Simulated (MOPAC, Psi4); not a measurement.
Intermolecular potential of HBr ··· F2 (SMILES Br and FF). Monomers: optimised at B3LYP-D3(BJ) (def2-TZVP), held rigid. Orientation: lowest of the rigid-body minima from ten starts at GFN2-xTB. Only R, the distance of the centres of mass, is varied, so the lowest point isn't the relaxed dimer.

Methods: PM6, restricted, heats of formation (MOPAC); SAPT0/jun-cc-pVDZ, frozen core (Psi4).

Interaction energies in kcal/mol:

| R / Å | PM6 |
|---|---|
| 3.44 | 1.87 |
| 3.61 | 1.06 |
| 3.82 | 0.58 |
| 4.03 | 0.28 |
| 4.24 | 0.12 |
| 4.45 | 0.05 |
| 4.70 | 0.03 |
| 5.05 | 0.03 |
| 5.52 | 0.02 |
| 6.26 | 0.02 |
| 7.21 | 0.01 |
| 8.51 | 0.00 |

Task: What does SAPT0/jun-cc-pVDZ give at the same points?

Result: 3.44: 1.90; 3.61: 0.97; 3.82: 0.40; 4.03: 0.14; 4.24: 0.03; 4.45: -0.01; 4.70: -0.02; 5.05: -0.02; 5.52: -0.01; 6.26: 0.00; 7.21: 0.00; 8.51: 0.00 (kcal/mol).
